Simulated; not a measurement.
Model: Si(100) 2x1 dimer surface, one row of 4 dimers, 5 layers, bottom layer H-capped and fixed, every top atom capped by F; cell 7.7 x 15.3 Å; about 7 Å thick over its heavy atoms, 24 atoms held; the lower dihydride is canted and the layers over it are shifted sideways by a few tenths of an Å, alike in all states. The numbers are results of PBE-D3(BJ) (plane waves to 420 eV, PAW), not measurements. Sampling: 2x1x1 k points. The slab states were run without spin polarisation. Results hold for this slab, coverage and mesh. Energies are static: no zero-point or thermal part.

Input file (the product of an earlier step (SiCl4 swaps its Cl for the surface F)):

Input for a build of the program from before 0.2:
```yaml
crystal:
  lattice:
    - [7.66715883, 0.0, 0.0]
    - [0.0, 15.33431766, 0.0]
    - [0.0, 0.0, 25.0]
  symmetry: { detect: false }
  atoms:
    - { symbol: Si, position: [0.217258184, 0.042855111, 0.303881436] }
    - { symbol: Si, position: [0.214711972, 0.293092725, 0.303226083] }
    - { symbol: Si, position: [0.533036986, 0.042854347, 0.303836799] }
    - { symbol: Si, position: [0.529527595, 0.294098188, 0.303711321] }
    - { symbol: Si, position: [0.134286289, 0.167785919, 0.2556973] }
    - { symbol: Si, position: [0.130472475, 0.41540368, 0.251197597] }
    - { symbol: Si, position: [0.615822995, 0.167899569, 0.255749805] }
    - { symbol: Si, position: [0.605428194, 0.422839455, 0.259392519] }
    - { symbol: Si, position: [0.375089822, 0.161288593, 0.197417533] }
    - { symbol: Si, position: [0.37782574, 0.411319269, 0.196476314] }
    - { symbol: Si, position: [0.87500766, 0.165521761, 0.20452677] }
    - { symbol: Si, position: [0.864310082, 0.415341306, 0.204638422] }
    - { symbol: Si, position: [0.374986926, 0.035682603, 0.144072959] }
    - { symbol: Si, position: [0.374936074, 0.285365422, 0.143946655] }
    - { symbol: Si, position: [0.875045305, 0.040498018, 0.148961647] }
    - { symbol: Si, position: [0.875049917, 0.290433759, 0.148906303] }
    - { symbol: Si, position: [0.125000671, 0.062500336, 0.0951512] }
    - { symbol: Si, position: [0.125000671, 0.312499722, 0.0951512] }
    - { symbol: Si, position: [0.624999443, 0.062500336, 0.0951512] }
    - { symbol: Si, position: [0.624999443, 0.312499722, 0.0951512] }
    - { symbol: H, position: [0.113584448, 0.025162515, 0.0400024] }
    - { symbol: H, position: [0.12466678, 0.159383681, 0.0870344] }
    - { symbol: H, position: [0.113572709, 0.275165814, 0.0400016] }
    - { symbol: H, position: [0.12466678, 0.409384372, 0.0870404] }
    - { symbol: H, position: [0.636453491, 0.025156646, 0.0400048] }
    - { symbol: H, position: [0.625358116, 0.159383681, 0.08703] }
    - { symbol: H, position: [0.63648088, 0.275176248, 0.04] }
    - { symbol: H, position: [0.625334639, 0.409385676, 0.087044] }
    - { symbol: F, position: [0.60716564, 0.041179125, 0.364490913] }
    - { symbol: F, position: [0.143329662, 0.041328567, 0.36456227] }
    - { symbol: F, position: [0.140903514, 0.29174823, 0.363957448] }
    - { symbol: F, position: [0.600985784, 0.293148876, 0.364851226] }
    - { symbol: Si, position: [0.173905323, 0.541758989, 0.298321717] }
    - { symbol: Si, position: [0.210681547, 0.793911591, 0.30567558] }
    - { symbol: Si, position: [0.493533927, 0.551167684, 0.312315839] }
    - { symbol: Si, position: [0.53540803, 0.794745552, 0.305230943] }
    - { symbol: Si, position: [0.125414861, 0.670855929, 0.253192836] }
    - { symbol: Si, position: [0.134525242, 0.917692336, 0.255627837] }
    - { symbol: Si, position: [0.600431756, 0.665644116, 0.256675833] }
    - { symbol: Si, position: [0.61548109, 0.917814961, 0.255416702] }
    - { symbol: Si, position: [0.367898411, 0.660583018, 0.196022082] }
    - { symbol: Si, position: [0.374841207, 0.911302748, 0.197215326] }
    - { symbol: Si, position: [0.862222219, 0.665612689, 0.204554678] }
    - { symbol: Si, position: [0.875117954, 0.915474957, 0.204485063] }
    - { symbol: Si, position: [0.374943829, 0.534873721, 0.143469537] }
    - { symbol: Si, position: [0.374926468, 0.78554804, 0.144069097] }
    - { symbol: Si, position: [0.875063837, 0.540620942, 0.148983457] }
    - { symbol: Si, position: [0.875065215, 0.790435029, 0.148984696] }
    - { symbol: Si, position: [0.125000671, 0.562500412, 0.0951512] }
    - { symbol: Si, position: [0.125000671, 0.812499798, 0.0951512] }
    - { symbol: Si, position: [0.624999443, 0.562500412, 0.0951512] }
    - { symbol: Si, position: [0.624999443, 0.812499798, 0.0951512] }
    - { symbol: H, position: [0.113584448, 0.525162591, 0.0400024] }
    - { symbol: H, position: [0.12466678, 0.659383758, 0.0870344] }
    - { symbol: H, position: [0.113572709, 0.77516589, 0.0400016] }
    - { symbol: H, position: [0.12466678, 0.909384448, 0.0870404] }
    - { symbol: H, position: [0.636453491, 0.525156722, 0.0400048] }
    - { symbol: H, position: [0.625358116, 0.659383758, 0.08703] }
    - { symbol: H, position: [0.63648088, 0.775176324, 0.04] }
    - { symbol: H, position: [0.625334639, 0.909385752, 0.087044] }
    - { symbol: F, position: [0.690100088, 0.524022607, 0.424373678] }
    - { symbol: F, position: [0.020739739, 0.533470988, 0.343463631] }
    - { symbol: F, position: [0.100559984, 0.795744955, 0.361414524] }
    - { symbol: F, position: [0.643599371, 0.796267944, 0.361386414] }
    - { symbol: Si, position: [0.695093717, 0.54080524, 0.48769342] }
    - { symbol: Cl, position: [0.647231555, 0.42347926, 0.521280313] }
    - { symbol: Cl, position: [0.510791714, 0.628864155, 0.508743898] }
    - { symbol: Cl, position: [0.392090146, 0.625560108, 0.378905646] }
    - { symbol: Cl, position: [0.937033487, 0.586719087, 0.50272219] }
basis:
  ecutwfc: 420
  ecutrho_ratio: 4
  xc_grid: 2
kpoints:
  mp_grid: { grid: [2, 1, 1], shift: [0.5, 0.0, 0.0] }
hamiltonian:
  xc: pbe
  dispersion: d3bj
  pseudopotentials: { kind: paw }
scf:
  n_bands: 147
  occupations: { method: fermi_dirac, width: 0.01 }
  lower_state_search: "off"
output:
  forces: true
efield:
  axis: 3
  dipole_correction: true
  ramp_position: 0.793
  ramp_width: 0.04
relax:
  f_tol: 0.03
  max_steps: 90
  adjacent_minimum: "off"
  escape_saddle: false
  constraints:
    - { sites: [16, 17, 18, 19, 20, 21, 22, 23, 24, 25, 26, 27, 48, 49, 50, 51, 52, 53, 54, 55, 56, 57, 58, 59] }
```

Output, shortened:

```
Relaxation: its limit of steps is 90 (relax.max_steps)
WARN dft: RAYON_NUM_THREADS=8 ignored (pool sized by the plan → 8); use --threads N
Pseudopotential: Si, paw, valence charge 4
Pseudopotential: H, paw, valence charge 1
Pseudopotential: F, paw, valence charge 7
Pseudopotential: Cl, paw, valence charge 7
Basis set: ecut = 420 eV, 57489 PW (Γ), exchange–correlation on 108×216×360 points (8 copies of the dense FFT grid, shifted against one another)
Bands: 147, of which v1, the nominal top of the filled ones, is band 132 counted from 1 (131 counted from 0)
Symmetry: 1 space group operations
k-points: 1 of 2 (time reversal used)
Initial density: superposition of atomic densities (neutral atoms: chi_scale 0, normalization atom), corrected by the library's trained network
Initial wavefunctions: pseudopotential atomic-orbital guess
Eigensolver: davidson
Functional: x = pbe(κ = 0.804, μ = 0.219515), c = pbe(β = 0.066725)
SCF iter   1: F=—  HF=-37124.644984 eV  |F-HF|=—  |Δ(HF+E_count)|=         —  Δρ=2.27e-3  dr2=6.19e-1  ethr=1.77e-3  p=-1.033 e·Å  D=-6.36e-2 V/Å  ΔV_dip=1.59 eV  dr2_dipole=1.60e-1  ⟨swp⟩=8.0  Hψ=802  notcnv=0  defer=3
SCF iter   2: F=—  HF=-37124.585647 eV  |F-HF|=—  |Δ(HF+E_count)|=   5.93e-2  Δρ=1.25e-3  dr2=2.30e-1  ethr=2.35e-4  p=-0.588 e·Å  D=-3.62e-2 V/Å  ΔV_dip=0.90 eV  dr2_dipole=5.48e-2  ⟨swp⟩=5.0  Hψ=346  notcnv=0  defer=9
SCF iter   3: F=—  HF=-37124.559460 eV  |F-HF|=—  |Δ(HF+E_count)|=   2.62e-2  Δρ=7.61e-4  dr2=2.21e-2  ethr=8.73e-5  p=-0.735 e·Å  D=-4.53e-2 V/Å  ΔV_dip=1.13 eV  dr2_dipole=1.18e-3  ⟨swp⟩=4.0  Hψ=191  notcnv=0  defer=9
SCF iter   4: F=—  HF=-37124.564695 eV  |F-HF|=—  |Δ(HF+E_count)|=   5.24e-3  Δρ=2.97e-4  dr2=3.49e-3  ethr=8.36e-6  p=-0.688 e·Å  D=-4.23e-2 V/Å  ΔV_dip=1.06 eV  dr2_dipole=2.40e-6  ⟨swp⟩=3.0  Hψ=282  notcnv=0  defer=9
SCF iter   5: F=—  HF=-37124.564842 eV  |F-HF|=—  |Δ(HF+E_count)|=   1.46e-4  Δρ=1.05e-4  dr2=3.91e-4  ethr=1.32e-6  p=-0.684 e·Å  D=-4.21e-2 V/Å  ΔV_dip=1.05 eV  dr2_dipole=2.08e-5  ⟨swp⟩=3.0  Hψ=276  notcnv=0  defer=9
SCF iter   6: F=—  HF=-37124.564871 eV  |F-HF|=—  |Δ(HF+E_count)|=   2.96e-5  Δρ=3.66e-5  dr2=4.19e-5  ethr=1.48e-7  p=-0.682 e·Å  D=-4.20e-2 V/Å  ΔV_dip=1.05 eV  dr2_dipole=3.32e-7  ⟨swp⟩=2.0  Hψ=307  notcnv=0  defer=9
SCF 1 converged in 7 iterations: F = -37124.564883 eV  dr2 = 5.17e-6
relax step   1: F+E_penalty+E_count = -37124.56488260 eV  Δ(F+E_penalty+E_count) = +0.000e0 eV  max|allowed force component| = 1.171e0 eV/Å  Δτ_max = 0.0000 Å  (7 SCF iters, accepted)
[...]
relax step   2: F+E_penalty+E_count = -37125.00283040 eV  Δ(F+E_penalty+E_count) = -4.379e-1 eV  max|allowed force component| = 6.426e-1 eV/Å  Δτ_max = 0.1950 Å  (6 SCF iters, accepted)
relax step   3: F+E_penalty+E_count = -37125.22595809 eV  Δ(F+E_penalty+E_count) = -2.231e-1 eV  max|allowed force component| = 8.724e-1 eV/Å  Δτ_max = 0.1992 Å  (6 SCF iters, accepted)
relax step   4: F+E_penalty+E_count = -37125.42025652 eV  Δ(F+E_penalty+E_count) = -1.943e-1 eV  max|allowed force component| = 5.995e-1 eV/Å  Δτ_max = 0.2000 Å  (5 SCF iters, accepted)
relax step   5: F+E_penalty+E_count = -37125.55926532 eV  Δ(F+E_penalty+E_count) = -1.390e-1 eV  max|allowed force component| = 2.682e-1 eV/Å  Δτ_max = 0.1945 Å  (5 SCF iters, accepted)
relax step   6: F+E_penalty+E_count = -37125.68559674 eV  Δ(F+E_penalty+E_count) = -1.263e-1 eV  max|allowed force component| = 1.609e-1 eV/Å  Δτ_max = 0.1949 Å  (7 SCF iters, accepted)
relax step   7: F+E_penalty+E_count = -37125.80020720 eV  Δ(F+E_penalty+E_count) = -1.146e-1 eV  max|allowed force component| = 1.182e-1 eV/Å  Δτ_max = 0.1979 Å  (7 SCF iters, accepted)
relax step   8: F+E_penalty+E_count = -37125.90709476 eV  Δ(F+E_penalty+E_count) = -1.069e-1 eV  max|allowed force component| = 1.325e-1 eV/Å  Δτ_max = 0.1949 Å  (7 SCF iters, accepted)
relax step   9: F+E_penalty+E_count = -37125.98747821 eV  Δ(F+E_penalty+E_count) = -8.038e-2 eV  max|allowed force component| = 3.163e-1 eV/Å  Δτ_max = 0.1950 Å  (7 SCF iters, accepted)
relax step  10: F+E_penalty+E_count = -37126.07746771 eV  Δ(F+E_penalty+E_count) = -8.999e-2 eV  max|allowed force component| = 1.818e-1 eV/Å  Δτ_max = 0.1925 Å  (5 SCF iters, accepted)
relax step  11: F+E_penalty+E_count = -37126.14391879 eV  Δ(F+E_penalty+E_count) = -6.645e-2 eV  max|allowed force component| = 1.191e-1 eV/Å  Δτ_max = 0.1919 Å  (7 SCF iters, accepted)
relax step  12: F+E_penalty+E_count = -37126.19280674 eV  Δ(F+E_penalty+E_count) = -4.889e-2 eV  max|allowed force component| = 1.616e-1 eV/Å  Δτ_max = 0.1948 Å  (7 SCF iters, accepted)
relax step  13: F+E_penalty+E_count = -37126.22408795 eV  Δ(F+E_penalty+E_count) = -3.128e-2 eV  max|allowed force component| = 1.192e-1 eV/Å  Δτ_max = 0.1947 Å  (7 SCF iters, accepted)
relax step  14: F+E_penalty+E_count = -37126.23761069 eV  Δ(F+E_penalty+E_count) = -1.352e-2 eV  max|allowed force component| = 7.149e-2 eV/Å  Δτ_max = 0.1950 Å  (7 SCF iters, accepted)
relax step  15: F+E_penalty+E_count = -37126.24182046 eV  Δ(F+E_penalty+E_count) = -4.210e-3 eV  max|allowed force component| = 3.937e-2 eV/Å  Δτ_max = 0.1129 Å  (7 SCF iters, accepted)
[... 10 such lines left out]
relax step  26: F+E_penalty+E_count = -37126.31603383 eV  Δ(F+E_penalty+E_count) = -7.655e-3 eV  max|allowed force component| = 3.204e-1 eV/Å  Δτ_max = 0.1943 Å  (5 SCF iters, accepted)
relax step  27: F+E_penalty+E_count = -37126.32292977 eV  Δ(F+E_penalty+E_count) = -6.896e-3 eV  max|allowed force component| = 2.817e-1 eV/Å  Δτ_max = 0.1949 Å  (5 SCF iters, accepted)
relax step  28: F+E_penalty+E_count = -37126.32750262 eV  Δ(F+E_penalty+E_count) = -4.573e-3 eV  max|allowed force component| = 2.089e-1 eV/Å  Δτ_max = 0.1943 Å  (5 SCF iters, accepted)
relax step  29: F+E_penalty+E_count = -37126.33252406 eV  Δ(F+E_penalty+E_count) = -5.021e-3 eV  max|allowed force component| = 1.251e-1 eV/Å  Δτ_max = 0.1938 Å  (5 SCF iters, accepted)
relax step  30: F+E_penalty+E_count = -37126.33896037 eV  Δ(F+E_penalty+E_count) = -6.436e-3 eV  max|allowed force component| = 1.154e-1 eV/Å  Δτ_max = 0.1939 Å  (6 SCF iters, accepted)
relax step  31: F+E_penalty+E_count = -37126.34330013 eV  Δ(F+E_penalty+E_count) = -4.340e-3 eV  max|allowed force component| = 2.159e-1 eV/Å  Δτ_max = 0.1948 Å  (6 SCF iters, accepted)
relax step  32: F+E_penalty+E_count = -37126.34767543 eV  Δ(F+E_penalty+E_count) = -4.375e-3 eV  max|allowed force component| = 2.471e-1 eV/Å  Δτ_max = 0.1367 Å  (5 SCF iters, accepted)
relax step  33: F+E_penalty+E_count = -37126.35607260 eV  Δ(F+E_penalty+E_count) = -8.397e-3 eV  max|allowed force component| = 2.572e-1 eV/Å  Δτ_max = 0.1949 Å  (5 SCF iters, accepted)
relax step  34: F+E_penalty+E_count = -37126.36581643 eV  Δ(F+E_penalty+E_count) = -9.744e-3 eV  max|allowed force component| = 2.238e-1 eV/Å  Δτ_max = 0.1948 Å  (5 SCF iters, accepted)
relax step  35: F+E_penalty+E_count = -37126.37490861 eV  Δ(F+E_penalty+E_count) = -9.092e-3 eV  max|allowed force component| = 1.726e-1 eV/Å  Δτ_max = 0.1948 Å  (5 SCF iters, accepted)
relax step  36: F+E_penalty+E_count = -37126.37515999 eV  Δ(F+E_penalty+E_count) = -2.514e-4 eV  max|allowed force component| = 1.488e-1 eV/Å  Δτ_max = 0.1951 Å  (6 SCF iters, accepted)
relax step  37: F+E_penalty+E_count = -37126.38283935 eV  Δ(F+E_penalty+E_count) = -7.679e-3 eV  max|allowed force component| = 8.335e-2 eV/Å  Δτ_max = 0.0653 Å  (5 SCF iters, accepted)
relax step  38: F+E_penalty+E_count = -37126.38399617 eV  Δ(F+E_penalty+E_count) = -1.157e-3 eV  max|allowed force component| = 4.375e-2 eV/Å  Δτ_max = 0.0379 Å  (5 SCF iters, accepted)
relax step  39: F+E_penalty+E_count = -37126.38465280 eV  Δ(F+E_penalty+E_count) = -6.566e-4 eV  max|allowed force component| = 3.073e-2 eV/Å  Δτ_max = 0.0341 Å  (7 SCF iters, accepted)
relax step  40: F+E_penalty+E_count = -37126.38502204 eV  Δ(F+E_penalty+E_count) = -3.692e-4 eV  max|allowed force component| = 2.006e-2 eV/Å  Δτ_max = 0.0480 Å  (7 SCF iters, accepted)
[...]
    - { symbol: Si, position: [0.134834, 0.668027, 0.255051] }
    - { symbol: Si, position: [0.134321, 0.917587, 0.255679] }
[... 17 such lines left out]
    - { symbol: H, position: [0.124667, 0.909384, 0.0870404] }
    - { symbol: H, position: [0.636453, 0.525156722, 0.0400048] }
    - { symbol: H, position: [0.625358, 0.659384, 0.08703] }
    - { symbol: H, position: [0.636481, 0.775176, 0.04] }
    - { symbol: H, position: [0.625335, 0.909386, 0.087044] }
    - { symbol: F, position: [0.931856, 0.408077, 0.416121] }
    - { symbol: F, position: [0.145097, 0.546676, 0.364336] }
    - { symbol: F, position: [0.143065, 0.790749, 0.364476] }
    - { symbol: F, position: [0.607595, 0.791306, 0.364487] }
    - { symbol: Si, position: [1.028724, 0.427635, 0.471153] }
    - { symbol: Cl, position: [0.935703, 0.342977, 0.526566] }
    - { symbol: Cl, position: [0.974757, 0.552332, 0.492536] }
    - { symbol: Cl, position: [0.624230, 0.546261, 0.381781] }
    - { symbol: Cl, position: [1.289310, 0.410849, 0.461317] }
```
